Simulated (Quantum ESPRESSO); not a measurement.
```yaml
crystal:
  lattice:
    - [-3.58712, 3.58712, 4.82310]
    - [3.58712, -3.58712, 4.82310]
    - [3.58712, 3.58712, -4.82310]
  atoms:
    - { symbol: Rb, position: [0.25000, 0.75000, 0.50000] }
    - { symbol: Rb, position: [0.75000, 0.25000, 0.50000] }
    - { symbol: Rb, position: [0.50000, 0.50000, 0.00000] }
    - { symbol: Y, position: [0.00000, 0.00000, 0.00000] }
    - { symbol: F, position: [0.00000, 0.69613, 0.69613] }
    - { symbol: F, position: [0.00000, 0.30387, 0.30387] }
    - { symbol: F, position: [0.69613, 0.00000, 0.69613] }
    - { symbol: F, position: [0.30387, 0.00000, 0.30387] }
    - { symbol: F, position: [0.23038, 0.23038, 0.00000] }
    - { symbol: F, position: [0.76962, 0.76962, 0.00000] }
```
Geometry: a computed entry of the Materials Project; it was not checked against measured cells. It is Rb3YF6 in I4/mmm; whether this form has been observed was not checked. Stability against distortions was not tested. Forces on the atoms reach 0.18 eV/Å at this level. The run has no spin polarisation.

A lattice sum over point charges, one formal value an element (Rb +1, Y +3, F -1), with no Sternheimer factor, costs far less than a self-consistent run. Taken along the main axis of each site's self-consistent tensor, it gives:

| site | V along that axis, point charges (a.u.) |
|---|---|
| Rb1 (atoms 1, 2) | -0.021 |
| Rb2 (atom 3) | -0.018 |
| Y (atom 4) | 0.005 |
| F1 (atoms 5, 6, 7, 8) | 0.059 |
| F2 (atoms 9, 10) | 0.075 |

Q: How do the values of PBE PAW (JTH datasets; density from pw.x of a modified build of Quantum ESPRESSO, gradients reconstructed from it by a script) compare?

A: 
| site | Vzz, PAW (a.u.) | PAW over point charges |
|---|---|---|
| Rb1 | -1.099 | 52 |
| Rb2 | -1.280 | 71 |
| Y | 0.378 | 77 |
| F1 | -0.037 | -0.6 |
| F2 | 0.058 | 0.8 |
Along that axis the sign differs on F1.  Cores are frozen. Against all-electron runs on small test molecules, this scheme's |Vzz| missed by −6 to +4 % (−29 % in KF) on F. Rb, Y had no test against all-electron runs.
